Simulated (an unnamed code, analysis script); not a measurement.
# CrI2: exchange from constrained states

Aim: the energy that it costs to turn one moment of CrI2 against the others.

Method: LDA with U = 3.5 eV on Cr d (ortho-atomic projectors), PAW set soft_1 (files made for PBE), in the unnamed code.

### Step 1. Starting point

Symmetry: C2/m, No. 12, monoclinic system. Conventional cell: a = 7.871 Å, b = 3.947 Å, c = 8.096 Å, α = 90.00°, β = 115.40°, γ = 90.00°. Cr has 6 I at 2.74 to 3.37 Å nearest. I has 3 Cr at 2.74 to 3.37 Å nearest. Farther neighbours and most contacts between anions are not listed.

Structure file:

```cif
data_structure
_symmetry_space_group_name_H-M 'C2/m'
_symmetry_Int_Tables_number 12
_cell_length_a 7.8709
_cell_length_b 3.9470
_cell_length_c 8.0964
_cell_angle_alpha 90.000
_cell_angle_beta 115.397
_cell_angle_gamma 90.000
_cell_volume 227.21
loop_
_atom_site_label
_atom_site_type_symbol
_atom_site_symmetry_multiplicity
_atom_site_Wyckoff_symbol
_atom_site_fract_x
_atom_site_fract_y
_atom_site_fract_z
_atom_site_occupancy
Cr1 Cr 2 a 0.00000 0.00000 0.00000 1
I1 I 4 i 0.27636 0.00000 0.77674 1
```

The cell comes from the Materials Project, a database of computed structures, and the real compound, where it exists, may take another one.

The cell of this run holds 6 atoms, 2 of them with a starting moment; values «a cell» refer to the cell of the run in question.

### Step 2. Two spin channels first

The work starts on two spin channels, which tell the size of the moments.

input.yaml

```yaml
crystal:
  lattice:
    - [3.935452, -1.973483, 0.0]
    - [7.870904, 3.946966, 0.0]
    - [-3.472495, 0.0, 7.313896]
  atoms:
    - { symbol: Cr, position: [0.0, 0.0, 0.0], spin: 3.0 }
    - { symbol: Cr, position: [0.0, 0.5, 0.0], spin: -3.0 }
    - { symbol: I, position: [0.276363, 0.1381815, 0.776738] }
    - { symbol: I, position: [0.276363, 0.6381815, 0.776738] }
    - { symbol: I, position: [0.723637, 0.3618185, 0.223262] }
    - { symbol: I, position: [0.723637, 0.8618185, 0.223262] }
magnetization:
  spin_polarized: true
kpoints:
  mp_grid: { grid: [5, 3, 3] }
hamiltonian:
  xc: lda
  hubbard:
    projectors: ortho-atomic
    sites: [{ species: Cr, l: d, u_eff: 3.5 }]
  pseudopotentials: { kind: paw, paw: { folder: soft_1 }, xc_functional: pbe }
scf:
  occupations: { method: fermi_dirac, width: 0.05 }
  max_iter: 120
  convergence: { dr2_threshold: 1.0e-08 }
output:
  write_density: true
  write_potential: true
  elf: true
  volumetric_format: npy
```

Launch:

```
$ dft run input.yaml --threads 4 --pin off --max-ram 8192MiB --backend cpu --events-out ev --progress --plain --runs-dir out
```

Numbers of over 12 decimals in the logs are rounded to 6 here.

What it wrote:

```text
Engine: dft, aarch64-unknown-linux-gnu
Pseudopotentials: kind: paw
Pseudopotential: Cr, paw, valence charge 14, recommended cutoff 420 eV (normal), soft_1/Cr.paw
Pseudopotential: I, paw, valence charge 17, recommended cutoff 420 eV (normal), soft_1/I.paw
Functional definition: SPW92
  exchange = slater_x
  correlation = pw_c
Crystal: 6 atoms, lattice volume = 227.215 Å³
Basis set: ecut = 420 eV, 4435 PW (Γ)
Bands: 62, of which v1, the nominal top of the filled ones, is band 48 counted from 1 (47 counted from 0)
Symmetry: 2 space group operations
Space group: P-1 (ITA 2), of the structure as read, at distance tolerance 6.1e-5 Å
Magnetic group: BNS 2.7 (UNI 7), of the structure as read, at distance tolerance 6.1e-5 Å
k-points: 23 of 45
Non-local potential: Cr, projectors of the file, l = 0: 3, l = 1: 2, l = 2: 3, l = 3: 1
Non-local potential: I, projectors of the file, l = 0: 2, l = 1: 2, l = 2: 2, l = 3: 1
PAW form: soft (Blöchl's): semilocal exchange-correlation on the pseudo side does not see the compensation charge
PAW frozen core: Cr, regenerated for the run's functional, and the local potential with it (the file was generated under x = pbe(κ = 0.804, μ = 0.219515), c = pbe(β = 0.066725))
PAW frozen core: I, regenerated for the run's functional, and the local potential with it (the file was generated under x = pbe(κ = 0.804, μ = 0.219515), c = pbe(β = 0.066725))
PAW one-centre angular grid: Cr, 590 points (default); XC on 64 Gauss nodes
PAW one-centre angular grid: I, 590 points (default); XC on 64 Gauss nodes
Initial density: superposition of atomic densities (chi_scale 0.1, normalization cell, long waves kept (reshape's long-wave potential 0.13 eV rms))
Starting moments: Σ|m| = 6 μB on 2 of 6 sites
Starting magnetic order: antiferromagnet; a translation exchanges its spin sublattices: spin-degenerate at every k-point
Initial wavefunctions: pseudopotential atomic-orbital guess
Functional: x = slater, c = lda
SCF iter   1: F=—  HF=-36067.241113 eV  |F-HF|=—  |Δ(HF+E_count)|=         —  Δρ=3.32e-2 (↑3.32e-2 ↓3.32e-2)  dr2=9.04e0  dr2_m=1.53e0  M=0.000 μB ∫|m|=8.932 μB  β_m=1.00  ethr=3.10e-3  ⟨swp⟩=7.3  Hψ=5978  notcnv=0  defer=38
preconditioner: auto → Resta (q_TF=auto, 2.363 Å⁻¹)  ε∞=4.4  [insulator: Δε(μ)=0.497 eV  Ē_g=8.414 eV  σ=0.050 eV  W_gap=0.99  n_scr=52 (ndim 8)  ℏωp=15.6 eV  f_vac=0.182  D(μ)=0.06/eV (n_scr^D=0)  ε∞_Penn≈4.4]
spin=Collinear: Resta preconditioning applied to the charge; magnetization (m = ρ↑ − ρ↓) channel mixes plain (no charge-response kernel on spin).
SCF iter   2: F=—  HF=-36066.659023 eV  |F-HF|=—  |Δ(HF+E_count)|=   5.82e-1  Δρ=1.12e-2 (↑1.12e-2 ↓1.12e-2)  dr2=1.33e0  dr2_m=5.73e-2  M=0.000 μB ∫|m|=9.019 μB  β_m=1.00  ethr=3.10e-3  ⟨swp⟩=3.1  Hψ=2262  notcnv=0  defer=125
SCF iter   3: F=—  HF=-36067.102767 eV  |F-HF|=—  |Δ(HF+E_count)|=   4.44e-1  Δρ=6.40e-3 (↑6.40e-3 ↓6.40e-3)  dr2=3.63e-1  dr2_m=4.00e-3  M=0.000 μB ∫|m|=9.036 μB  β_m=1.00  ethr=1.38e-3  ⟨swp⟩=2.2  Hψ=1785  notcnv=0  defer=125
SCF iter   4: F=—  HF=-36067.328478 eV  |F-HF|=—  |Δ(HF+E_count)|=   2.26e-1  Δρ=2.34e-3 (↑2.34e-3 ↓2.34e-3)  dr2=2.46e-2  dr2_m=3.54e-3  M=0.000 μB ∫|m|=9.046 μB  β_m=1.00  ethr=3.78e-4  ⟨swp⟩=3.5  Hψ=2350  notcnv=0  defer=122
SCF iter   5: F=—  HF=-36067.472661 eV  |F-HF|=—  |Δ(HF+E_count)|=   1.44e-1  Δρ=1.51e-3 (↑1.51e-3 ↓1.51e-3)  dr2=2.08e-2  dr2_m=1.38e-3  M=0.000 μB ∫|m|=9.000 μB  β_m=0.30  ethr=2.56e-5  ⟨swp⟩=2.6  Hψ=2916  notcnv=0  defer=121
SCF iter   6: F=—  HF=-36067.558507 eV  |F-HF|=—  |Δ(HF+E_count)|=   8.58e-2  Δρ=6.48e-4 (↑6.48e-4 ↓6.48e-4)  dr2=3.87e-3  dr2_m=3.32e-4  M=0.000 μB ∫|m|=8.992 μB  β_m=1.00  ethr=2.17e-5  ⟨swp⟩=2.0  Hψ=1858  notcnv=0  defer=121
SCF iter   7: F=—  HF=-36067.606587 eV  |F-HF|=—  |Δ(HF+E_count)|=   4.81e-2  Δρ=1.21e-3 (↑1.21e-3 ↓1.21e-3)  dr2=1.29e-2  dr2_m=8.82e-4  M=0.000 μB ∫|m|=9.001 μB  β_m=1.00  ethr=4.03e-6  ⟨swp⟩=2.5  Hψ=2632  notcnv=0  defer=121
SCF iter   8: F=—  HF=-36067.626178 eV  |F-HF|=—  |Δ(HF+E_count)|=   1.96e-2  Δρ=4.40e-4 (↑4.40e-4 ↓4.40e-4)  dr2=2.45e-4  dr2_m=3.46e-4  M=0.000 μB ∫|m|=8.961 μB  β_m=0.30  ethr=4.03e-6  ⟨swp⟩=2.2  Hψ=2406  notcnv=0  defer=121
SCF iter   9: F=—  HF=-36067.640513 eV  |F-HF|=—  |Δ(HF+E_count)|=   1.43e-2  Δρ=6.25e-4 (↑6.25e-4 ↓6.25e-4)  dr2=1.83e-3  dr2_m=5.22e-4  M=0.000 μB ∫|m|=8.942 μB  β_m=0.30  ethr=2.55e-7  ⟨swp⟩=2.0  Hψ=2389  notcnv=0  defer=121
SCF iter  10: F=—  HF=-36067.648247 eV  |F-HF|=—  |Δ(HF+E_count)|=   7.73e-3  Δρ=5.23e-4 (↑5.23e-4 ↓5.23e-4)  dr2=1.26e-3  dr2_m=3.73e-4  M=0.000 μB ∫|m|=8.931 μB  β_m=0.30  ethr=2.55e-7  ⟨swp⟩=2.0  Hψ=2401  notcnv=0  defer=121
[...]
SCF iter  12: F=—  HF=-36067.654620 eV  |F-HF|=—  |Δ(HF+E_count)|=   2.33e-3  Δρ=3.10e-4 (↑3.10e-4 ↓3.10e-4)  dr2=2.05e-4  dr2_m=1.73e-4  M=0.000 μB ∫|m|=8.916 μB  β_m=0.30  ethr=9.18e-9  ⟨swp⟩=2.1  Hψ=2509  notcnv=0  defer=121
SCF iter  13: F=—  HF=-36067.655939 eV  |F-HF|=—  |Δ(HF+E_count)|=   1.32e-3  Δρ=2.08e-4 (↑2.08e-4 ↓2.08e-4)  dr2=3.10e-6  dr2_m=8.94e-5  M=0.000 μB ∫|m|=8.912 μB  β_m=0.30  ethr=9.18e-9  ⟨swp⟩=3.0  Hψ=2777  notcnv=0  defer=121
SCF iter  14: F=—  HF=-36067.656700 eV  |F-HF|=—  |Δ(HF+E_count)|=   7.60e-4  Δρ=2.01e-4 (↑2.01e-4 ↓2.01e-4)  dr2=6.03e-6  dr2_m=8.29e-5  M=0.000 μB ∫|m|=8.906 μB  β_m=0.30  ethr=3.23e-9  ⟨swp⟩=2.2  Hψ=2430  notcnv=0  defer=121
Mixer restart at iter 14: flushing history
spin-set hold released at iteration 14 (site moments contracting): the magnetisation degrees of freedom join the quasi-Newton model from the next iteration; the mixer history was flushed
SCF iter  15: F=—  HF=-36067.657173 eV  |F-HF|=—  |Δ(HF+E_count)|=   4.73e-4  Δρ=2.01e-4 (↑2.01e-4 ↓2.01e-4)  dr2=4.63e-5  dr2_m=7.70e-5  M=0.000 μB ∫|m|=8.900 μB  β_m=0.57  ethr=3.23e-9  ⟨swp⟩=2.0  Hψ=2435  notcnv=0  defer=121
SCF iter  16: F=—  HF=-36067.657920 eV  |F-HF|=—  |Δ(HF+E_count)|=   7.47e-4  Δρ=1.19e-4 (↑1.19e-4 ↓1.19e-4)  dr2=6.60e-5  dr2_m=8.19e-6  M=0.000 μB ∫|m|=8.885 μB  β_m=0.57  ethr=3.23e-9  ⟨swp⟩=4.0  Hψ=3288  notcnv=0  defer=121
SCF iter  17: F=—  HF=-36067.657932 eV  |F-HF|=—  |Δ(HF+E_count)|=   1.23e-5  Δρ=5.90e-5 (↑5.90e-5 ↓5.90e-5)  dr2=1.32e-5  dr2_m=5.08e-6  M=0.000 μB ∫|m|=8.878 μB  β_m=0.67  ethr=3.23e-9  ⟨swp⟩=3.0  Hψ=2600  notcnv=0  defer=121
SCF iter  18: F=—  HF=-36067.657936 eV  |F-HF|=—  |Δ(HF+E_count)|=   3.64e-6  Δρ=1.73e-5 (↑1.73e-5 ↓1.73e-5)  dr2=4.73e-7  dr2_m=5.24e-7  M=0.000 μB ∫|m|=8.877 μB  β_m=0.83  ethr=3.23e-9  ⟨swp⟩=2.0  Hψ=2386  notcnv=0  defer=121
SCF iter  19: F=—  HF=-36067.657936 eV  |F-HF|=—  |Δ(HF+E_count)|=   8.98e-7  Δρ=4.19e-6 (↑4.19e-6 ↓4.19e-6)  dr2=4.49e-8  dr2_m=2.73e-8  M=0.000 μB ∫|m|=8.877 μB  β_m=0.83  ethr=4.93e-10  ⟨swp⟩=2.0  Hψ=2386  notcnv=0  defer=121
SCF iter  20: F=-36067.657936 eV  HF=-36067.657936 eV  |F-HF|=2.01e-9  |Δ(HF+E_count)|=   2.16e-8  Δρ=9.46e-7 (↑9.46e-7 ↓9.46e-7)  dr2=4.40e-9  dr2_m=9.79e-10  M=0.000 μB ∫|m|=8.876 μB  ethr=1.04e-11  ⟨swp⟩=12.1  Hψ=6373  notcnv=0
SCF 1 converged in 20 iterations: F = -36067.657936 eV  dr2 = 4.40e-9
  greatest PAW one-centre occupation: 1.000 electrons in one spin orbital (limit 2), on the Cr atom at site 1 (counted from 0), in its partial waves of l = 0
SCF converged after 20 iterations
Magnetization: 0.0000 μB (48.0000 up, 48.0000 down)
Absolute magnetization: 8.8510 μB (∫|ρ↑−ρ↓|, with the PAW one-centre terms)
Spin contamination: 4.2148 ħ² per cell (⟨S²⟩ above its minimum at these occupations)
Per-site moments (μB) at R_I (Å): [(3.747657, 1.132023), (-3.747657, 1.132023), (0.00726881, 1.132023), (-0.00726881, 1.132023), (-0.00726881, 1.132023), (0.00726881, 1.132023)]
Free energy (F): -36067.657936 eV
Harris-Foulkes:  -36067.657936 eV  (|F-HF|=2.01e-9)
Internal energy: -36067.657935 eV  (E = F + TS)
E sigma→0 (E₀):  -36067.657936 eV
Entropy (-TS):   -0.000002 eV (-0.000 meV/atom)
Fermi energy:    5.269113 eV
--- Per-component energies (eV) ---
  E_band       = -2247.837642
  E_kinetic    = 1236.907964
  E_local      = -14774.016644  (includes V_loc(G=0)·N_el)
  E_nonlocal   = 597.757140
  E_hartree    = 6661.179450
  E_xc         = -651.378857
  E_vxc        = -728.296497  (∫ρ·V_xc dr)
  E_hubbard    = 2.024172  (on-site DFT+U / exact-exchange correction)
  E_vhub       = -12.710608  (the Hubbard potential's part of the band-sum identity)
  E_paw        = -20852.226983  (= ΣΔE_a)
  E_vpaw       = -1889.834191  (= ΣTr[D̂ρ^β])
  E_aug_tail   = -0.008061  (compensation charges beyond the density's cutoff)
  E_ewald      = -8291.751129
  E_core_change = 3.855013  (= ΣΔE_core)
  E_smearing   = -0.000002  (= −TS)
  E_closure    = -0.000000  (closes the sum)
  Σ components = -36067.657936   (vs F -36067.657936, Δ=0.00e0)
--- Band table (eV; the first three rows and the last of 46) ---
  k-point 0 ↑: bands = [... 44 lower, 3.9112, 4.0558, 4.1420, 4.5886, 6.3509, 8.0060, 8.4686, 8.7827, ... 10 higher]
  k-point 1 ↑: bands = [... 44 lower, 3.9142, 4.0331, 4.0673, 4.6462, 6.4542, 8.1065, 8.5532, 8.8357, ... 10 higher]
  k-point 2 ↑: bands = [... 44 lower, 3.7801, 3.8447, 4.1917, 4.5963, 6.0353, 8.5027, 8.7134, 8.8010, ... 10 higher]
  k-point 22 ↓: bands = [... 44 lower, 3.4092, 3.5662, 3.6999, 4.3859, 6.3124, 8.2860, 8.8216, 8.9596, ... 10 higher]
Occupation matrices written to <dir>
```

Run time: 13 s. Hardware: 4 threads of Arm Neoverse V2, shared host; peak memory 0.99 GiB; 38 s of CPU time.

Spin moment in the atom's sphere by atom:

```csv
atom,spin moment in the atom's sphere (μB)
Cr1,3.75
Cr2,-3.75
I3,0.01
I4,-0.01
I5,-0.01
I6,0.01
```

Tables count atoms from 1; parts of the log count from 0.

The run ends antiferromagnetic, with a net moment of 0 μB a cell. Only this order was typed.

Spin density in the bc plane at fractional x = 0.000, with atoms of Cr within 0.2 Å of it.

Ten even steps from '_' (-4.6 e/Å³) to '@' (5.0 e/Å³), each cell a mean:
```
%%**++================::..::================++++%%
++++==================----====================++**
++============================================++++
==================================================
==================================================
==================================================
==================================================
==================================================
==================================================
==================================================
==================================================
==================================================
==================================================
==================================================
==================================================
==================================================
==================================================
==================================================
==================================================
++++++==========================================++
##**++==================::::--================++**
@@##++================::____--==============++++%%
```
Columns run along b (8.8 Å), rows up along c (8.1 Å). Atoms in or near the plane, at fractional coordinates: Cr at (0.00, 0.00), Cr at (0.50, 0.00).

Valence density in the bc plane at fractional x = 0.000, with atoms of Cr within 0.2 Å of it. It is the smooth field of the valence electrons, not physical close to the nuclei.

Ten steps, logarithmic in the rise over the least value, from '0' (0 e/Å³) to '9' (20 e/Å³), each cell a mean:
```
9631000001489841000001369
5310001111366420000111256
2100111111222100111111122
0001122211110001122221110
0011232211000001223221000
0012232210000011233211000
0012222100000011222210000
0011211000000001121100000
0001100000000000110000000
0000000000000000000000000
0000000000000000000000000
0000000000000000000000000
0000000000000000000000000
0000001111100000000111100
0000011222100000001222110
0000112322100000012232110
0000122322100000122332100
0001122221000001122222100
1111122111001111112211000
4431111100023442111110012
8742100000257862110000136
9851000001379962100000269
```
Columns run along b (8.8 Å), rows up along c (8.1 Å). Atoms in or near the plane, at fractional coordinates: Cr at (0.00, 0.00), Cr at (0.50, 0.00).

ELF in the bc plane at fractional x = 0.000, with atoms of Cr within 0.2 Å of it. It is the smooth field of the valence electrons, not physical close to the nuclei.

Values, 12 rows by 16 columns, each cell a mean:
```
0.60 0.27 0.14 0.22 0.32 0.23 0.25 0.64 0.60 0.27 0.14 0.22 0.32 0.23 0.25 0.64
0.18 0.20 0.50 0.68 0.70 0.54 0.19 0.23 0.18 0.19 0.50 0.68 0.69 0.53 0.19 0.23
0.15 0.56 0.74 0.67 0.68 0.64 0.26 0.10 0.15 0.56 0.75 0.67 0.68 0.63 0.26 0.10
0.33 0.74 0.74 0.70 0.71 0.50 0.12 0.04 0.33 0.74 0.74 0.70 0.70 0.50 0.12 0.04
0.32 0.68 0.75 0.72 0.52 0.16 0.02 0.03 0.32 0.67 0.76 0.72 0.52 0.17 0.02 0.03
0.06 0.25 0.34 0.21 0.06 0.04 0.04 0.02 0.06 0.25 0.35 0.21 0.06 0.04 0.04 0.02
0.03 0.01 0.02 0.08 0.30 0.50 0.47 0.21 0.03 0.01 0.02 0.08 0.30 0.50 0.47 0.21
0.09 0.02 0.15 0.53 0.73 0.76 0.76 0.53 0.10 0.02 0.15 0.53 0.73 0.76 0.76 0.54
0.07 0.09 0.42 0.69 0.67 0.70 0.76 0.46 0.08 0.09 0.42 0.69 0.67 0.70 0.76 0.46
0.11 0.18 0.52 0.70 0.67 0.73 0.59 0.20 0.11 0.18 0.52 0.70 0.68 0.73 0.60 0.19
0.35 0.22 0.31 0.61 0.62 0.45 0.19 0.22 0.35 0.23 0.30 0.62 0.62 0.45 0.19 0.21
0.79 0.42 0.16 0.20 0.15 0.12 0.23 0.61 0.78 0.43 0.15 0.20 0.15 0.12 0.22 0.61
```
Columns run along b (8.8 Å), rows up along c (8.1 Å). Atoms in or near the plane, at fractional coordinates: Cr at (0.00, 0.00), Cr at (0.50, 0.00).

(Continued in part 2 of 2.)

[Logs and program files are shortened in this print: banners, set-up blocks, solver, clock and traceback lines can be left out without a mark of their own.]

[Logs are printed without paths, hosts, clocks, repeated set-up lines and the standing remarks that a program may print on its own settings, such as how far it seeks lower states.]

[Hosts, paths, dates, database ids (printed as entryN), source tags and the programs' standing remarks are cut or masked in the printed files.]
